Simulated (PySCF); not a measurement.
disilene (H4Si2), SMILES [SiH2]=[SiH2]. Geometry: B3LYP-D3(BJ)/def2-TZVP.

TDA-LC-ωPBE/def2-TZVPD (PySCF 2.14.0) puts the lowest singlet excitations at 4.21, 4.47, 5.59, 5.62, 5.71, 6.40 eV.

What are the lowest excitation roots from PySCF with ADC(2)/aug-cc-pVDZ? (An estimate is asked for; the answer gives what the named calculation found.)

4.08, 4.92, 5.21, 5.41, 5.98, 6.14 eV. S1 differs by -0.13 eV (second minus first; roots are paired by order, and the bases may differ).
